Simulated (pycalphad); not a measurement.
Phase fractions of Mg-3.82Zn-9.52Cu (at.%)

Computed with pycalphad from the COST 507 light-alloy database (1999), at 1 atm. These are 1990s assessments: newer ones move some temperatures and phases. Amounts are mole fractions of atoms. Kinetics are ignored, which matters at the lower temperatures.

```csv
T (°C),liquid,hcp,CUMG2,LAVES_C15
552,1.000,-,-,-
527,0.965,0.035,-,-
502,0.818,0.182,-,-
477,0.715,0.285,-,-
452,0.586,0.385,0.029,-
427,-,0.718,0.173,0.109
402,-,0.717,0.174,0.109
377,-,0.716,0.175,0.109
352,-,0.715,0.177,0.109
327,-,0.714,0.178,0.108
302,-,0.713,0.179,0.108
277,-,0.712,0.180,0.108
252,-,0.711,0.181,0.108
227,-,0.710,0.182,0.107
202,-,…,…,0.107
177,-,0.708,0.185,0.107
152,-,0.707,…,0.106
127,-,0.707,0.188,0.106
102,-,0.706,0.189,0.105
77,-,0.705,0.191,0.104
```

Fill in the missing entries.


- 202, hcp: 0.709
- 202, CUMG2: 0.184
- 152, CUMG2: 0.186

Database names, with the compositions (at.%) that they take in these runs: CUMG2: Mg 67 Cu 33; LAVES_C15: Zn 32-36 Mg 33 Cu 30-34.
